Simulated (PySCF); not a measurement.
Gas-phase reaction: 2 (CH3)3Si → H2CSiH2 + C3H6 (propylene) + ethylsilane

Energies from PySCF, thermal terms from the rigid-rotor harmonic-oscillator model, ideal gas at 1 bar. † marks an energy on the PBE0/def2-TZVP geometry and frequencies; other levels use their own. 6-31G* has spherical d functions here. Open shells (unrestricted): (CH3)3Si (multiplicity 2); the rest are closed-shell singlets. B3LYP is the form with VWN-RPA correlation. (CH3)3Si, H2CSiH2: computed as isolated molecules; such fragments, hydroxides, amides, oligomers or adducts are transient or little studied in the gas. The harmonic model lacks anharmonicity and excited electronic states, which grow with temperature; levels with a mode under 35 cm⁻¹ are left out. Internal rotation in (CH3)3Si, C3H6 (propylene), ethylsilane is treated as a harmonic vibration of one conformer, which makes the entropy rough.

ΔH° and ΔS° at 298 K: B3LYP/6-31G* 108 kJ, 131 J/K; B3LYP/def2-TZVP† 107 kJ, 133 J/K; HF/def2-TZVP† 161 kJ, 133 J/K; PBE/def2-SVP 127 kJ, 131 J/K; PBE/def2-TZVP† 141 kJ, 133 J/K; PBE0/def2-SVP† 151 kJ, 133 J/K.

With the heat capacities included, give log10 K (1 bar) at 600, 800, 1000, 1400, 2000 K from B3LYP/6-31G*, B3LYP/def2-TZVP†, HF/def2-TZVP†, PBE/def2-SVP, PBE/def2-TZVP†, PBE0/def2-SVP†.


```csv
T (K),B3LYP/6-31G*,B3LYP/def2-TZVP†,HF/def2-TZVP†,PBE/def2-SVP,PBE/def2-TZVP†,PBE0/def2-SVP†
600,-2.8,-2.5,-7.3,-4.4,-5.6,-6.4
800,-0.5,-0.4,-3.9,-1.8,-2.6,-3.3
1000,0.8,0.9,-1.9,-0.3,-0.9,-1.4
1400,2.2,2.3,0.3,1.5,1.0,0.7
2000,3.3,3.3,1.9,2.7,2.4,2.2
```
